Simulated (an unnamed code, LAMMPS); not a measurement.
# Glassy nearly rigid 62ZrO2-38SiO2 (mol %) at 1800 K (78 atoms): cost and accuracy of settings, part 3 of 3

Aim: see how far forces, energy, pressure and gap of glassy nearly rigid 62ZrO2-38SiO2 (mol %) at 1800 K (78 atoms) move when the settings change, and what each change costs. A setting counts as converged where the r.m.s. difference of forces stays under 1 % of the r.m.s. force.

unnamed code; Kohn-Sham DFT, PBE, PAW (set soft_2), plane waves.

The cell: 16 Zr, 10 Si and 52 O. The starting topology of bonds comes from the classical model. The Brillouin zone is sampled at Γ only, in a cell whose shortest periodic width is 10 Å.

So far. Step 7 (Dispersion D4): Forces differ from the reference by 15 meV/Å r.m.s., 0.85 % of their size; the pressure by -2.1 GPa. Step 8 (Spin polarised): Forces differ from the reference by 0.018 meV/Å r.m.s., 0.001 % of their size. It took 5.5 min and 16 cycles; the reference's time can't be set against it, since the two runs asked for unlike analyses. The run ended on the unpolarised solution; from a start without moments that doesn't show that none is preferred.

## 9. Functional HSE06

HSE06 mixes in a quarter of exact exchange at short range, which counters self-interaction, at a higher cost.

This step: Kohn-Sham DFT, HSE06, PAW (set soft_2), plane waves (unnamed code).

input.yaml

```yaml
crystal:
  lattice:
    - [10.2791, 0.0, 0.0]
    - [0.0, 10.2791, 0.0]
    - [0.0, 0.0, 10.2791]
  atoms:
    [... the 78 atom lines of step 3 ...]
kpoints:
  mp_grid: { grid: [1, 1, 1] }
hamiltonian:
  xc: hse06
scf:
  occupations: { method: fixed }
output:
  forces: true
  stress: true
  populations: true
  dos:
    method: { smearing: { sigma: 0.08 } }
    de: 0.1
    projected: { site_lists: { O: [O], Si: [Si], Zr: [Zr] } }
  eigenvalues: true
```

Launch:

```sh
dft run input.yaml --threads 4 --pin off --max-ram 8192MiB --backend cpu --events-out ev --progress --plain --runs-dir out
```

Numbers of over 12 decimals in the logs are rounded to 6 here.

What it wrote:

```text
Warning: output.stress: scf.convergence.dr2_threshold = 1e-7 eV (the SCF's general default) is looser than the 1.6e-9 eV advised for a printed stress (1e-10 eV for each atom of the cell: 78, of which 16 are counted). What an SCF threshold leaves in a stress goes as its square root, and in the free energy as the threshold itself, and one threshold admits the most on a small cell: [...]
Warning: output.stress: scf.exx.energy_threshold = 1e-6 eV is looser than the 1.6e-7 eV advised for a stress under a hybrid functional (1e-8 eV for each atom of the cell: 78, of which 16 are counted). Every SCF of the exchange loop can meet its threshold on dr2 while the loop round them stops early: [...]
exact exchange: scf.exx.singularity resolves to wigner_seitz, which cuts the screened interaction at the faces of the exchange supercell's Wigner-Seitz cell, so that each pair interacts once, at the shortest of its separations (the periodic images that this leaves out come, [...]
[...]
davidson cushion auto → on  (no smearing: the cushion is to keep the highest requested band from converging to the state above it; pin scf.eigensolver.cushion to override)
Crystal: 78 atoms, lattice volume = 1086.089 Å³
Basis set: ecut = 420 eV, 21247 PW (Γ), exchange–correlation on 144×144×144 points (8 copies of the dense FFT grid, shifted against one another)
Bands: 350, of which v1, the nominal top of the filled ones, is band 272 counted from 1 (271 counted from 0)
Symmetry: 1 space group operations
[...]
k-points: 1
[...]
SCF iter   1: F=—  HF=-102894.001582 eV  |F-HF|=—  |Δ(HF+E_count)|=         —  Δρ=4.94e-3  dr2=2.52e-1  ethr=1.77e-3  ⟨swp⟩=7.0  Hψ=1675  notcnv=0
[...]
SCF iter   5: F=—  HF=-102894.010808 eV  |F-HF|=—  |Δ(HF+E_count)|=   2.65e-3  Δρ=3.64e-4  dr2=1.12e-3  ethr=2.05e-7  ⟨swp⟩=3.0  Hψ=1582  notcnv=0
SCF iter   6: F=-102894.011001 eV  HF=-102894.011021 eV  |F-HF|=2.07e-5  |Δ(HF+E_count)|=   2.14e-4  Δρ=1.63e-4  dr2=2.02e-4  ethr=2.05e-7  ⟨swp⟩=3.0  Hψ=880  notcnv=0
SCF 1 stopped early in 6 iterations: F = -102894.011001 eV  dr2 = 2.02e-4
[...]
Exchange kernel: α = 0.2500, screened, ω = 0.2079 Å⁻¹, Wigner–Seitz truncation, v(0) = 918.8771 eV·Å³, q-mesh 1×1×1, nearest image of the exchange supercell L = 10.28 Å, pair-density grid 50×50×50, without the augmentation charges, whose exchange is taken in its separable form (sized by the pseudopotential files, [...]
Frozen-core exchange: fock
SCF iter   1: F=—  HF=-102928.389569 eV  |F-HF|=—  |Δ(HF+E_count)|=         —  Δρ=1.32e-2  dr2=3.59e0  ethr=3.72e-7  ⟨swp⟩=8.0  Hψ=2096  notcnv=0
[...]
SCF iter   7: F=—  HF=-102927.611436 eV  |F-HF|=—  |Δ(HF+E_count)|=   8.03e-4  Δρ=1.10e-4  dr2=1.45e-4  ethr=3.72e-7  ⟨swp⟩=3.0  Hψ=849  notcnv=0
SCF iter   8: F=-102927.611423 eV  HF=-102927.611430 eV  |F-HF|=7.55e-6  |Δ(HF+E_count)|=   6.13e-6  Δρ=4.49e-5  dr2=7.84e-5  ethr=1.49e-8  ⟨swp⟩=3.0  Hψ=955  notcnv=0
SCF 2 stopped early in 8 iterations: F = -102927.611423 eV  dr2 = 7.84e-5
  Residual-converged pass: ⟨swp⟩=4.0  Hψ=1011  notcnv=0  max |occ|·‖R‖ = 5.8e-6 eV (tolerance 6.7e-6 eV)  dr2=7.83e-5  dr2_onsite=9.84e-7  max |Δocc| = 0.0e0
[...]
hybrid outer 1: dexx = +3.184e-1 eV, tail = 3.40e-4 eV
[...]
Frozen-core exchange: fock
SCF iter   1: F=—  HF=-102927.608754 eV  |F-HF|=—  |Δ(HF+E_count)|=         —  Δρ=1.37e-4  dr2=2.37e-4  ethr=3.12e-7  ⟨swp⟩=5.0  Hψ=843  notcnv=0
[...]
SCF iter   6: F=—  HF=-102927.608713 eV  |F-HF|=—  |Δ(HF+E_count)|=   2.90e-7  Δρ=5.43e-6  dr2=2.66e-7  ethr=2.60e-11  ⟨swp⟩=10.0  Hψ=1105  notcnv=0
SCF iter   7: F=-102927.608713 eV  HF=-102927.608713 eV  |F-HF|=2.74e-9  |Δ(HF+E_count)|=   5.06e-8  Δρ=1.17e-6  dr2=6.85e-9  ethr=2.60e-11  ⟨swp⟩=3.0  Hψ=867  notcnv=0
SCF 3 converged in 7 iterations: F = -102927.608713 eV  dr2 = 6.85e-9
[...]
hybrid outer 2: dexx = +5.725e-6 eV, tail = 4.62e-8 eV, Δε = 5.96e-3 eV (about 8.50e-5 eV left of the loop's levels), ΔF = 1.74e-2 eV/Å (tail 1.07e-3)
hybrid SCF converged: 2 outer / 15 inner (+6 warm-up), last move |dexx| = 5.72e-6 eV, tail = 4.62e-8 eV
Stability not checked: this state was not tested for a lower state beside it, because the functional holds exact exchange (a hybrid, or Hartree-Fock), whose exchange loop this test does not read (fock_operator; see scf.lower_state_search)
Free energy (F): -102927.608713 eV
Frozen-core exchange: fock
[...]
Internal energy: -102927.608713 eV  (E = F + TS)
E sigma→0 (E₀):  -102927.608713 eV
Fermi energy:    5.212342 eV
[...]
Σ components = -102927.608713   (vs F -102927.608713, Δ=0.00e0)
--- Forces (eV/Å), atoms counted from 1 ---
  atom   1  Zr    -1.32860368    -1.76560420    -0.87614751
  atom   2  Zr     0.69609823    -0.08108515     2.73656516
  atom   3  Zr     0.66169759    -4.41080432    -0.41360220
  atom   4  Zr    -1.03910199    -1.14649422    -0.23536141
[...]
atom  78  O      0.48486123    -0.69260810    -0.22205506
  max |Σ_I F_I| component: 1.62e-4 eV/Å
--- Stress (GPa, compression-positive) ---
       -6.234192       3.516896      -0.914626
        3.516896     -12.541548       2.256567
       -0.914627       2.256569      -7.801658
  P = ⅓ Tr σ = -8.8591 GPa (-88.591 kbar)
--- Band table (eV) ---
[...]
--- Löwdin populations: 78 sites ---
  site symbol       q [e]
     0     Zr     10.2816
     1     Zr     10.2953
     2     Zr     10.3752
[...]
77      O      6.8342
  spilling = 0.007848 (of n_electrons = 544.000000)
```

The job ended after 12 min (4 threads of Arm Neoverse N1, shared host; peak memory 3.3 GiB; 35 min of CPU time).

The program notes that the exchange threshold is loose for the stress and the SCF threshold is loose for the stress.

Forces differ from the reference by 190 meV/Å r.m.s., 11 % of their size; the pressure by -5.2 GPa and the gap by +1.4 eV. It took 12 min and 21 cycles; the reference's time can't be set against it, since the two runs asked for unlike analyses.

Numbers from this run:

```yaml
free_energy: -102927.6087 eV
free_energy_per_atom: -1319.5847 eV/atom
scf_cycles: 21
pressure: -8.859 GPa
r_m_s_force_component: 1.812 eV/Å
longest_force: 9.256 eV/Å
fermi_energy: 5.212 eV
spacing_of_highest_filled_and_lowest_empty_level: 3.632 eV
spilling_of_the_projection: 0.007848
```

Length of the force by element and coordination:

```tsv
element	coordination	atoms	mean length of the force (eV/Å)	spread	least	most
O	all	52	2.46	1.50	0.465	7.11
O	2	25	2.54	1.62	0.465	5.73
O	3	27	2.39	1.37	0.787	7.11
Si	all	10	4.20	2.09	1.65	9.26
Zr	all	16	2.48	1.06	1.14	4.56
Zr	5	5	2.68	1.03	1.47	4.48
Zr	6	11	2.38	1.05	1.14	4.56
```

Löwdin charges by element and coordination (they lack the spilled electrons, 0.055 e an atom on average):

```tsv
element	coordination	atoms	mean charge (e)	spread	least	most
O	all	52	-0.778	0.0521	-0.873	-0.672
O	2	25	-0.788	0.0542	-0.861	-0.672
O	3	27	-0.769	0.0484	-0.873	-0.683
Si	all	10	1.75	0.0296	1.69	1.78
Zr	all	16	1.71	0.0463	1.62	1.78
Zr	5	5	1.72	0.0519	1.62	1.77
Zr	6	11	1.70	0.042	1.63	1.78
```

Density of states as counts of states in windows of 1 eV (from the Fermi level), total and the larger projections:

```tsv
from (eV)	to (eV)	total	O p	Zr d
-10	-9	2.0	1.4	0.0
-9	-8	6.0	4.0	0.1
-8	-7	6.1	4.3	0.2
-7	-6	13.1	9.5	1.0
-6	-5	26.7	20.0	2.9
-5	-4	49.0	37.8	6.6
-4	-3	55.4	45.2	6.7
-3	-2	59.0	51.3	4.8
-2	-1	55.3	50.4	2.7
-1	0	37.9	35.4	1.4
0	1	1.5	1.4	0.0
1	3	0.0	0.0	0.0
3	4	5.2	0.5	4.2
4	5	26.7	2.7	21.9
```

The curve was stored every 0.10 eV, coarse against its broadening of 0.08 eV, so these counts are rough.

With fixed occupations the program's Fermi level is the highest filled level; weight inside the gap is the broadening of levels at its edges.

Between -26 and -10 eV lie 104 more states.

The stored curve holds about 416 of the 544 electrons; the rest, give or take the few that broadening carries across the Fermi level, lie in deeper levels below its range.

The levels nearest the highest filled one (over half full), pooled over k-points and spins:

```tsv
level less the highest filled one (eV)	occupation
-0.406	2
-0.341	2
-0.320	2
-0.217	2
-0.0239	2
0	2
3.63	0
3.85	0
4.01	0
4.08	0
4.23	0
4.33	0
```

## 10. A run with a doubtful setting

The input is spoilt on purpose; the run shows how that looks.

This step: Kohn-Sham DFT, PBE, PAW (set soft_2), plane waves (unnamed code).

input.yaml

```yaml
crystal:
  lattice:
    - [10.2791, 0.0, 0.0]
    - [0.0, 10.2791, 0.0]
    - [0.0, 0.0, 10.2791]
  atoms:
    [... the 78 atom lines of step 3 ...]
kpoints:
  mp_grid: { grid: [0, 1, 1] }
hamiltonian:
  xc: pbe
scf:
  occupations: { method: fixed }
  max_iter: 100
output:
  forces: true
```

What it wrote:

```text
Error: invalid value for `kpoints.mp_grid.grid`: each dimension must be in 1..=255
```

Elapsed: 0.4 s, on 4 threads; peak memory 0.075 GiB.

The run ended with an error.

The program's message: “Error: invalid value for `kpoints.mp_grid.grid`: each dimension must be in 1..=255”

The fault in the input: a zero in the k-mesh (kpoints.mp_grid.grid = [0, 1, 1]). The fix is to set kpoints.mp_grid.grid back to [1, 1, 1].

## 11. The ladder side by side

Each row is set against the plane-wave reference (Kohn-Sham DFT, PBE, PAW (set soft_2), plane waves; r.m.s. force component 1.78 eV/Å). Energies are set beside the reference only for runs with its functional, potentials and electron count. The program adds a Pulay correction for the finite basis to its stress, so pressure follows the cutoff otherwise than in a code without one. Times are for 4 threads of Arm Neoverse N1, shared host. The reference's time includes ELF and grids, which some other runs skip.

```tsv
run	Δ force, r.m.s. (meV/Å)	share of r.m.s. force (%)	Δ energy (meV/atom)	Δ pressure (GPa)	Δ gap (eV)	cycles	time	host memory (GiB)
reference	-	-	-	-	-	12	66 s	1.4
cutoff 250 eV	185	10.4	1248	-0.458	-0.0142	13	25 s	0.83
own harder PAW set (930 eV)	6.95	0.390	-	-0.0406	-0.0013	17	2.3 min	4.1
cutoff 200 eV	525	29.4	4493	0.569	-0.129	13	20 s	0.67
dispersion D4	15.1	0.845	-	-2.06	0	12	45 s	1.4
spin polarised §	0.018	0.001	0	0	0	16	5.5 min	2.0
functional HSE06	190	10.6	-	-5.19	1.44	21	12 min	3.3
```

§ No starting moments were typed, so this run doesn't test for magnetism.

## 12. The reference in detail

The comparisons rest on this run, so its electronic structure is set out here.

Neighbours are counted within 2.82 Å (O-Zr), 2.08 Å (O-Si).

Length of the force by element and coordination:

```tsv
element	coordination	atoms	mean length of the force (eV/Å)	spread	least	most
O	all	52	2.44	1.57	0.471	7.37
O	2	25	2.51	1.71	0.471	6.16
O	3	27	2.37	1.42	0.734	7.37
Si	all	10	4.12	2.04	1.72	9.03
Zr	all	16	2.24	0.986	0.857	4.20
Zr	5	5	2.45	0.951	1.45	4.20
Zr	6	11	2.14	0.987	0.857	4.11
```

Löwdin charges by element and coordination (they lack the spilled electrons, 0.051 e an atom on average):

```tsv
element	coordination	atoms	mean charge (e)	spread	least	most
O	all	52	-0.720	0.0624	-0.816	-0.597
O	2	25	-0.736	0.067	-0.816	-0.597
O	3	27	-0.705	0.054	-0.815	-0.612
Si	all	10	1.68	0.0324	1.63	1.72
Zr	all	16	1.54	0.0407	1.47	1.60
Zr	5	5	1.55	0.0465	1.47	1.60
Zr	6	11	1.53	0.0362	1.47	1.59
```

Density of states as counts of states in windows of 1 eV (from the Fermi level), total and the larger projections:

```tsv
from (eV)	to (eV)	total	O p	Zr d	O s
-18	-17	22.2	0.3	1.1	17.2
-17	-16	39.4	0.3	2.2	32.3
-16	-15	13.5	0.0	1.0	11.6
-15	-10	0.0	0.0	0.0	0.0
-10	-9	2.0	1.4	0.0	0.1
-9	-8	4.6	3.1	0.1	0.3
-8	-7	5.2	3.5	0.2	0.3
-7	-6	10.3	7.2	0.7	0.6
-6	-5	21.3	15.7	2.1	0.5
-5	-4	45.3	33.7	6.7	0.8
-4	-3	60.8	48.2	8.3	0.8
-3	-2	61.7	52.6	5.9	0.7
-2	-1	58.6	52.9	3.3	0.5
-1	0	40.4	37.6	1.7	0.2
0	1	1.7	1.6	0.0	0.0
1	2	0.0	0.0	0.0	0.0
2	3	15.7	2.0	12.6	0.2
3	4	36.9	4.3	29.5	0.8
4	5	42.0	6.0	31.0	1.4
```

With fixed occupations the program's Fermi level is the highest filled level; weight inside the gap is the broadening of levels at its edges.

Between -26 and -18 eV lie 34 more states.

The stored curve holds about 421 of the 544 electrons; the rest, give or take the few that broadening carries across the Fermi level, lie in deeper levels below its range.

The levels nearest the highest filled one (over half full), pooled over k-points and spins:

```tsv
level less the highest filled one (eV)	occupation
-0.439	2
-0.381	2
-0.349	2
-0.268	2
-0.0907	2
0	2
2.19	0
2.35	0
2.53	0
2.58	0
2.71	0
2.81	0
```

ELF in the bc plane at fractional x = 0.419, with atoms of Zr and Si and O within 0.2 Å of it. It is the smooth field of the valence electrons, not physical close to the nuclei.

Values, 13 rows by 16 columns, each cell a mean:
```
0.16 0.21 0.23 0.10 0.01 0.06 0.07 0.17 0.26 0.15 0.10 0.07 0.22 0.77 0.66 0.73
0.48 0.45 0.17 0.03 0.00 0.02 0.33 0.76 0.73 0.71 0.26 0.01 0.05 0.32 0.38 0.32
0.68 0.74 0.50 0.06 0.05 0.07 0.18 0.72 0.71 0.59 0.16 0.03 0.02 0.01 0.09 0.63
0.74 0.65 0.27 0.18 0.28 0.66 0.42 0.17 0.36 0.58 0.52 0.11 0.08 0.02 0.06 0.50
0.26 0.17 0.55 0.74 0.41 0.79 0.80 0.23 0.55 0.64 0.71 0.16 0.07 0.03 0.02 0.12
0.72 0.66 0.39 0.59 0.22 0.51 0.42 0.09 0.23 0.40 0.28 0.04 0.03 0.01 0.14 0.66
0.71 0.75 0.30 0.04 0.05 0.04 0.02 0.15 0.60 0.68 0.37 0.07 0.16 0.11 0.11 0.58
0.36 0.19 0.08 0.04 0.05 0.02 0.02 0.06 0.24 0.36 0.20 0.38 0.76 0.63 0.18 0.43
0.61 0.21 0.51 0.32 0.07 0.03 0.06 0.08 0.29 0.69 0.65 0.47 0.78 0.72 0.33 0.76
0.17 0.50 0.78 0.51 0.10 0.12 0.11 0.05 0.29 0.69 0.68 0.23 0.37 0.26 0.08 0.26
0.05 0.34 0.52 0.26 0.22 0.66 0.71 0.40 0.06 0.25 0.49 0.46 0.12 0.08 0.07 0.02
0.02 0.03 0.04 0.03 0.41 0.74 0.62 0.64 0.10 0.58 0.64 0.73 0.42 0.19 0.29 0.16
0.17 0.16 0.18 0.08 0.14 0.60 0.61 0.21 0.20 0.29 0.70 0.63 0.25 0.68 0.70 0.69
```
Columns run along b (10.3 Å), rows up along c (10.3 Å). Atoms in or near the plane, at fractional coordinates: Zr at (0.61, 0.30), Si at (0.03, 0.93), O at (0.04, 0.78), O at (0.38, 0.11), O at (0.67, 0.10), O at (0.04, 0.53), O at (0.52, 0.83), O at (0.89, 0.99).

Electrostatic potential energy in the bc plane at fractional x = 0.419, with atoms of Zr and Si and O within 0.2 Å of it. With pseudopotentials it is smooth inside the atoms' cores, unlike the true potential.

Ten even steps from '0' (-47 eV) to '9' (13 eV), each cell a mean:
```
11479999999998777899999951134
00168999999999888999999986562
11379999999998657999999999984
54689999999997214899999999997
31379999999998325899999999998
31379989999999877778999999998
76788778899999863125899999999
99876446776899740002789999999
99873014764799740002789999999
76774114788999864236899999999
21377557899999988778999999997
21378888999999999999999999997
65799999999999999999999999988
68899999999999998888999999876
36899999999999986556874478631
15799999999999862002663368520
36888899999999850000576688642
78886788899999862002689999877
99998888899999986556899999998
99999999987689998887899999999
99999999962148999852489999999
99999999972138888730268889999
99999999997678878853588887789
77889999999998767889999852147
```
Columns run along b (10.3 Å; values clipped at the 3rd and 97th percentile), rows up along c (10.3 Å). Atoms in or near the plane, at fractional coordinates: Zr at (0.61, 0.30), Si at (0.03, 0.93), O at (0.04, 0.78), O at (0.38, 0.11), O at (0.67, 0.10), O at (0.04, 0.53), O at (0.52, 0.83), O at (0.89, 0.99).

Mean Löwdin charges: O -0.72, Si +1.68, Zr +1.54 e (they miss 0.73 % of the electrons, so they add up to more than the cell's charge). The largest share in the top eV of filled states is O p (94 % of the projected weight), and in the lowest eV of empty states Zr d (82 % of the projected weight).

## 13. Local order

Bonds and neighbours are counted at the geometry of the runs.

Density 3.93 g/cm³, 13.92 Å³ an atom.

Pair distribution functions g(r), in bins of 0.2 Å:

```tsv
r (Å)	total	O-O	O-Zr	O-Si	Zr-Zr	Zr-Si	Si-Si
1.40	0.13	0.00	0.00	0.77	0.00	0.00	0.00
1.60	1.52	0.00	0.00	8.88	0.00	0.00	0.00
1.80	0.45	0.00	0.00	2.63	0.00	0.00	0.00
2.00	1.02	0.00	3.59	0.21	0.00	0.00	0.00
2.20	1.23	0.00	4.38	0.18	0.00	0.00	0.00
2.40	0.72	0.60	1.56	0.14	0.00	0.00	0.00
2.60	1.17	2.44	0.31	0.00	0.00	0.00	0.00
2.80	1.06	2.00	0.39	0.32	0.00	0.00	0.00
3.00	0.79	1.28	0.45	0.00	0.00	0.90	2.86
3.20	0.86	1.34	0.15	0.47	0.66	1.06	3.35
3.40	0.98	1.14	0.27	0.65	3.19	2.77	0.78
3.60	0.96	0.77	0.60	1.34	1.56	2.94	0.00
3.80	1.00	0.71	0.82	1.67	2.77	0.91	0.57
4.00	1.03	0.68	1.24	1.62	1.66	0.51	1.10
4.20	1.20	0.89	1.48	1.76	0.96	0.92	0.97
4.40	1.02	0.79	1.31	1.41	0.70	0.27	1.36
4.60	0.96	0.74	1.36	1.06	0.32	0.88	0.82
4.80	1.17	1.17	1.60	0.61	0.58	1.29	0.76
5.00	1.04	1.11	1.17	0.53	0.81	1.39	2.06
```

Bonds by pair of elements; cutoffs follow the first minimum of g(r), held within bounds set by covalent radii, and pairs that aren't listed don't count as bonded:

```tsv
pair A-B	cutoff (Å)	bonds	mean length (Å)	spread (Å)	shortest (Å)	B about A	A about B
O-Zr	2.82	91	2.20	0.181	1.94	1.75	5.69
O-Si	2.08	40	1.65	0.111	1.48	0.769	4
```

How many atoms have how many bonded neighbours:

```tsv
element	mean	2	3	4	5	6
O	2.52	25	27	0	0	0
Si	4	0	0	10	0	0
Zr	5.69	0	0	0	5	11
```

Oxygen atoms by the number of network formers (Si, P, Ge, B, Al, As, Ga) bound to them:

```tsv
network formers bound to O	O atoms	per cent
0	20	38.5
1	24	46.2
2	8	15.4
```

Network units: each former by its oxygen neighbours and how many of them bridge to another former:

```tsv
former	O neighbours	bridging O	atoms
Si	4	0	1
Si	4	1	4
Si	4	2	3
Si	4	3	2
```

Rings of the network by King's shortest-path rule, up to 12 atoms, one path for each pair of neighbours; H, halogens, alkali and alkaline-earth atoms are left out, and the last column divides by all other atoms, bonded or not:

```tsv
ring size (atoms)	rings	per network atom
4	21	0.269
6	31	0.397
8	52	0.667
10	50	0.641
12	15	0.192
```

For some of the pairs, g(r) has its first main peak near 2.7 Å (O-O), 2.1 Å (O-Zr), 1.6 Å (O-Si), 3.5 Å (Zr-Si) and 3.1 Å (Si-Si). By these cutoffs 52 % of O atoms have 3, all Si atoms have 4 and 69 % of Zr atoms have 6 bonded neighbours. Counting bonds to Si alone, not to Zr, 15 % of the oxygens join two of these atoms and 46 % one; 38 % join none. The commonest Si unit has 4 oxygens, 1 of them shared with other formers (4 of 10 atoms). Rings of 8 atoms are the most common (31 % of those counted); sizes run from 4 to 12, where the search stops.

The surroundings of Si23, which bears the longest force, nearest first, numbered as they follow in the input and with coordinates relative to it.

```tsv
atom	x	y	z	distance (Å)	bonds	Löwdin charge (e)	Fx	Fy	Fz (eV/Å)
Si23	0.00	0.00	0.00	0.00	4	1.72	9.03	-0.18	-0.06
O67	-1.31	-0.55	0.43	1.48	3	-0.77	-6.81	-1.23	2.53
O75	0.44	-0.13	-1.53	1.60	2	-0.78	0.40	-1.75	-2.66
O70	0.34	1.47	0.63	1.64	2	-0.77	-1.26	-0.33	-0.45
O45	1.13	-1.28	0.75	1.86	2	-0.81	-1.50	1.57	0.25
O48	-1.91	1.50	-1.41	2.81	2	-0.64	-0.37	0.01	0.29
Zr14	-2.66	1.42	0.54	3.06	5	1.58	-1.07	2.38	-0.17
Si22	0.84	-1.62	-2.51	3.10	4	1.66	1.37	-0.11	3.05
```

The column of bonds counts only the pairs O-Zr within 2.82 Å, O-Si within 2.08 Å; other neighbours, such as metal atoms beside each other in a compound, aren't counted, and periodic images can show an atom twice.

## 14. Summary of results

```
free energy per atom                             : -1319.1537 eV/atom
pressure                                         : -3.665 GPa
r.m.s. force component                           : 1.782 eV/Å
gap (highest filled to lowest empty level) : 2.191 eV
wall time of the 7 DFT runs                      : 22 min
```

What this shows: No finished run tests a higher cutoff or a denser k-mesh on its own, so convergence there is open. Of the numerical variants, cutoff 250 eV (10 %) and cutoff 200 eV (29 %) lie over 1 %. Among the changes of functional, dispersion, potentials or spin set against this reference that can be judged, functional HSE06 moves the forces most, by 190 meV/Å r.m.s. (11 %). Left aside here: spin polarised (0.018 meV/Å). The gap changes by +1.44 eV with HSE06.

The highest filled and lowest empty levels differ by 2.19 eV (at Γ alone); a semilocal functional tends to put such gaps too low. In a disordered cell it changes from sample to sample, and tail or defect levels can set it. Counting bonds as in the table, 52 % of O atoms have 3, all Si atoms have 4 and 69 % of Zr atoms have 6 bonded neighbours.

**Limits.** The force components of 1.8 eV/Å r.m.s. hold both thermal displacement and the mismatch between the potential that made the cell and DFT. The stress is far from hydrostatic: its diagonal is -1.2, -7.2, -2.7 GPa, compression counted positive. The pressure of -3.7 GPa is that of one thermal frame, in which the classical model's bond lengths enter as well as the volume, without the kinetic term.

[Logs are printed without paths, hosts, clocks, repeated set-up lines and the standing remarks that a program may print on its own settings, such as how far it seeks lower states.]

[Hosts, paths, dates, database ids (printed as entryN), source tags and the programs' standing remarks are cut or masked in the printed files.]
